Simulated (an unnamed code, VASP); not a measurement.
# TiSO in two plane-wave programs, part 2 of 2

Wanted: the spread between two codes on one cell, functional and k mesh. Of the first pair: The structure shown is the start of the unnamed-code relaxation below; VASP solves that cell, so the two are compared at the walk's first step.

VASP 6.6.1 and the unnamed code.

So far: The structure; the unnamed code: relaxation, LDA; VASP: single point, LDA, start cell, pair 1.

### 3. VASP: single point, LDA, start cell, pair 1 (continued)

Level of this step: LDA, no spin polarisation; plane waves and PAW (Ti_sv, S, O) (VASP).

Numbers of over 12 decimals in the logs are rounded to 6 here.

Parts of OUTCAR (step 3):

```text
ion  position               nearest neighbor table
   1  0.000  0.000  0.325-   3 2.20   2 2.20   3 2.20   2 2.20   3 2.20   2 2.20
   2  0.333  0.667  0.281-   1 2.20   1 2.20   1 2.20
   3  0.667  0.333  0.370-   1 2.20   1 2.20   1 2.20

  LATTYP: Found a hexagonal cell.
 ALAT       =     3.0883210000
 C/A-ratio  =     9.3755619963

 Subroutine GETGRP returns: Found  6 space group operations
 (whereof  6 operations were pure point group operations)

The static configuration has the point symmetry C_3v.

 Found     10 irreducible k-points:

   k-points           NKPTS =     10   k-points in BZ     NKDIM =     10   number of bands    NBANDS=     18

   dimension x,y,z NGX =    24 NGY =   24 NGZ =  216
   dimension x,y,z NGXF=    48 NGYF=   48 NGZF=  432

   ENCUT  =  520.0 eV  38.22 Ry    6.18 a.u.   5.74  5.74 53.84*2*pi/ulx,y,z

   NELECT =      24.0000    total number of electrons

 k-points in reciprocal lattice and weights: Automatic mesh
   0.00000000  0.00000000  0.00000000       0.016
   0.12500000  0.00000000  0.00000000       0.094
   0.25000000  0.00000000  0.00000000       0.094
   0.37500000  0.00000000  0.00000000       0.094
   0.50000000  0.00000000  0.00000000       0.047
   0.12500000  0.12500000  0.00000000       0.094
   0.25000000  0.12500000  0.00000000       0.188
   0.37500000  0.12500000  0.00000000       0.188
   0.25000000  0.25000000  0.00000000       0.094
   0.37500000  0.25000000  0.00000000       0.094

 dipolmoment           0.000000      0.000000      0.142187 electrons x Angstroem

 average (electrostatic) potential at core
       1 -86.0748       2 -96.6404       3 -80.0417

 E-fermi :  -4.8276

 k-point     1 :       0.0000    0.0000    0.0000
  band No.  band energies     occupation
    ...
      8      -7.8217      2.00000
      9      -7.8217      2.00000
     10      -6.2364      2.00000
     11      -5.0486      1.97623
     12      -5.0486      1.97623
     13      -3.9586      0.00000
     14      -3.9586      0.00000
     15      -3.3193      0.00000
     16      -0.1789      0.00000
     17      -0.1789      0.00000
    ...

 k-point     2 :       0.1250    0.0000    0.0000
  band No.  band energies     occupation
    ...
      8      -8.2429      2.00000
      9      -7.7350      2.00000
     10      -6.0756      2.00000
     11      -5.9092      2.00000
     12      -5.5362      2.00000
     13      -3.8720      0.00000
     14      -3.4850      0.00000
     15      -3.1139      0.00000
     16      -0.7436      0.00000
     17      -0.2442      0.00000
    ...

 k-point     3 :       0.2500    0.0000    0.0000
  band No.  band energies     occupation
    ...
      8      -8.7320      2.00000
      9      -7.6299      2.00000
     10      -7.4568      2.00000
     11      -6.0373      2.00000
     12      -5.8440      2.00000
     13      -4.1314      0.00000
     14      -2.9417      0.00000
     15      -2.7052      0.00000
     16      -1.0856      0.00000
     17      -0.2969      0.00000
    ...

  Total        2.0973059      2.0973068     -1.4984648     -0.0000004      0.0000000      0.0000000
  in kB       14.0500227     14.0500286    -10.0383375     -0.0000026      0.0000000      0.0000000
  external PRESSURE =       6.0205713 kB  Pullay stress =       0.0000000 kB

  energy-cutoff  :      520.00
  volume of cell :      239.16
      direct lattice vectors                 reciprocal lattice vectors
     3.088321000  0.000000000  0.000000000     0.323800538  0.186946349  0.000000000
    -1.544161000  2.674565000  0.000000000     0.000000000  0.373892577  0.000000000
     0.000000000  0.000000000 28.954745000     0.000000000  0.000000000  0.034536654

 POSITION                                       TOTAL-FORCE (eV/Angst)
 -----------------------------------------------------------------------------------
      0.00000      0.00000      9.42375        -0.000000     -0.000000      8.526180
      0.00000      1.78304      8.13506        -0.000000      0.000000     -3.691974
      1.54416      0.89152     10.71244         0.000000     -0.000000     -4.834206
 -----------------------------------------------------------------------------------
    total drift:                               -0.000921     -0.000229     -0.000674

  FREE ENERGIE OF THE ION-ELECTRON SYSTEM (eV)
  ---------------------------------------------------
  free  energy   TOTEN  =       -23.4100777883 eV

  energy  without entropy=      -23.4096434094  energy(sigma->0) =      -23.40986060

 vacuum level on the upper side and lower side of the slab         3.743         0.628

 total charge
# of ion       s       p       d       tot
------------------------------------------
    1        2.215   6.258   1.911  10.384
    2        1.360   2.516   0.000   3.876
    3        1.575   3.238   0.000   4.814
--------------------------------------------------
tot          5.150  12.012   1.911  19.073

[... 3 further parts left out ...]
```

This run has no spin polarisation, so a moment on Ti, if there is one, isn't seen.

### 4. Comparison

Known differences besides the potentials themselves: the two LDA forms differ slightly; the unnamed code cuts the interaction across the vacuum, VASP repeats the sheet with a dipole correction (LDIPOL); the cutoff is 420 eV in the unnamed code and 520 eV in VASP; VASP's log shows a relativistic correction to its local exchange, the unnamed code's none. Total energies have different zeros and are not compared.

Forces (eV/Å; atoms numbered as in POSCAR):

```
atom       unnamed x, y, z          VASP x, y, z
 Ti1   0.000, 0.000, 8.528   0.000, 0.000, 8.526
  S2  0.000, 0.000, -3.648  0.000, 0.000, -3.692
  O3  0.000, 0.000, -4.879  0.000, 0.000, -4.834
```

The forces differ by 21 meV/Å r.m.s., which is 0.6 % of the r.m.s. force of 3.491 eV/Å (both taken over all components). Where the cell holds vacuum, a pressure given here is an average over it and none of the material.

### 5. The unnamed code: relaxation, LDA

This run makes the geometry at which the two programs are then compared.

The structure compared here is the end of the unnamed-code relaxation.

This is the run of step 2 again, met here at its other cell.

### 6. VASP: single point, LDA, relaxed cell, pair 2

The same cell, functional (in two slightly different forms), mesh and smearing now go to VASP, with its own data sets.

INCAR

```
SYSTEM = TiSO
PREC = Accurate
ENCUT = 520
EDIFF = 1E-06
NELM = 120
ISMEAR = -1
SIGMA = 0.05
LREAL = .FALSE.
ALGO = Normal
GGA = CA
NBANDS = 18
LASPH = .TRUE.
LORBIT = 11
LWAVE = .FALSE.
LCHARG = .FALSE.
ISIF = 2
LDIPOL = .TRUE.
IDIPOL = 3
DIPOL = 0.5 0.5 0.326
LVHAR = .TRUE.
GGA_COMPAT = .FALSE.
EFERMI = MIDGAP
NELMDL = -8
```

POSCAR

```
TiSO
1.0
    3.1068911900      0.0000000000      0.0000000000
   -1.5534455950      2.6906466973      0.0000000000
    0.0000000000      0.0000000000     28.9547445082
Ti S O
1 1 1
Direct
    0.0000000000      0.0000000000      0.3347399758
    0.3333333333      0.6666666667      0.2801540292
    0.6666666667      0.3333333333      0.3615003815
```

KPOINTS

```
Automatic mesh
0
Gamma
8 8 1
0 0 0
```

The projector-augmented-wave data sets are Ti_sv, S and O (LDA family, release 64).

Command:

```sh
$ mpirun -np 1 vasp_std
```

The program printed:

```text
[... set-up lines as in an earlier step ...]
 entering main loop
       N       E                     dE             d eps       ncg     rms          rms(c)
DAV:   1     0.201085164966E+03    0.20109E+03   -0.11174E+04   440   0.103E+03
DAV:   2     0.735039948099E+00   -0.20035E+03   -0.19633E+03   462   0.275E+02
DAV:   3    -0.294858252977E+02   -0.30221E+02   -0.30019E+02   594   0.105E+02
DAV:   4    -0.308214247756E+02   -0.13356E+01   -0.13325E+01   516   0.208E+01
[...]
DAV:  27    -0.253024184932E+02   -0.32166E-05   -0.10456E-07   332   0.198E-03    0.268E-04
DAV:  28    -0.253024201464E+02   -0.16532E-05   -0.24417E-08   318   0.852E-04    0.487E-04
DAV:  29    -0.253024206646E+02   -0.51820E-06   -0.74746E-09   298   0.558E-04
   1 F= -.25302421E+02 E0= -.25301863E+02  d E =-.111471E-02
```

Parts of OUTCAR (step 6):

```text
  Total        0.1684181      0.1684181      0.0412099     -0.0000000      0.0000000      0.0000000
  in kB        1.1147996      1.1147996      0.2727781     -0.0000000      0.0000000      0.0000000
  external PRESSURE =       0.8341258 kB  Pullay stress =       0.0000000 kB

 POSITION                                       TOTAL-FORCE (eV/Angst)
 -----------------------------------------------------------------------------------
      0.00000      0.00000      9.69231         0.000000      0.000000     -0.050388
     -0.00000      1.79376      8.11179         0.000000     -0.000000     -0.016436
      1.55345      0.89688     10.46715        -0.000000      0.000000      0.066823
 -----------------------------------------------------------------------------------
    total drift:                               -0.000000      0.000000      0.001280

  FREE ENERGIE OF THE ION-ELECTRON SYSTEM (eV)
  ---------------------------------------------------
  free  energy   TOTEN  =       -25.3024206646 eV

  energy  without entropy=      -25.3013059514  energy(sigma->0) =      -25.30186331

[... 1 part as in an earlier step ...]

[... 2 further parts left out ...]
[key lines of the parts left out:]
E-fermi :  -3.0251
```

### 7. Comparison

Compared:

| quantity | unnamed code | VASP | difference |
| --- | --- | --- | --- |
| gap on the k mesh (eV) | 0.471 | 0.467 | +0.004 |

Forces (eV/Å; atoms numbered as in POSCAR):

```csv
atom,"unnamed code x, y, z","VASP x, y, z"
Ti1,"0.000, 0.000, -0.001","0.000, 0.000, -0.050"
S2,"0.000, 0.000, 0.002","0.000, 0.000, -0.016"
O3,"0.000, 0.000, 0.001","0.000, 0.000, 0.067"
```

The forces differ by 28 meV/Å r.m.s., where the r.m.s. force is 0.001 eV/Å in the unnamed code and 0.028 eV/Å in VASP: the atoms lie near their places of rest in the unnamed code, so a percentage would say little (all taken over all components). A gap on the mesh is an upper bound, since the band edges may lie between its points. Where the cell holds vacuum, a pressure given here is an average over it and none of the material.

### 8. Results

| Quantity | Value |
| --- | --- |
| r.m.s. force difference (single point, LDA, start cell, pair 1) | 0.60 % of the r.m.s. force |
| r.m.s. force difference (single point, LDA, relaxed cell, pair 2) | 28 meV/Å |

**Reading.** The r.m.s. force difference is 28 meV/Å (single point, LDA, relaxed cell, pair 2), beyond the 12 meV/Å picked in this series as the mark of a large difference. What causes the difference of the single point, LDA, relaxed cell, pair 2 pair stays open here. Such differences can come from data sets, numerical settings and the points named under the comparisons, not from the functional's error against experiment.

[Lines on the potential files, build, host, timing and source positions are cut from VASP's logs without a mark.]

[Logs are printed without paths, hosts, clocks, repeated set-up lines and the standing remarks that a program may print on its own settings, such as how far it seeks lower states.]

[Hosts, paths, dates, database ids (printed as entryN), source tags and the programs' standing remarks are cut or masked in the printed files.]

[VASP runs that did not converge can be left out without a line of their own.]
